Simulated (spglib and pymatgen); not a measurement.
A powder of ZnRh3 is tetragonal.

Simulated powder pattern, Fe Kα, λ = 1.93735 Å (kinematic, ideal powder, no thermal factors, no anomalous dispersion; the 18 strongest lines at most, above 1 %, up to 2θ = 90°):

```tsv
2θ (°)	I/Imax (%)
33.17	2.9
52.50	100
61.37	31
61.52	16
```

Task: What lattice and cell parameters give these lines?

Result: Centring I, a = b = 3.796 Å, c = 7.576 Å, α = β = γ = 90.00°. Lines: 33.17° (101), 52.50° (112), 61.37° (200), 61.52° (004). The structure behind the pattern has space group I4/mmm (No. 139); the lines alone need not fix it.

Structure: Materials Project mp-971779, relaxed with DFT. By spglib and pymatgen, symprec 0.01 Å.
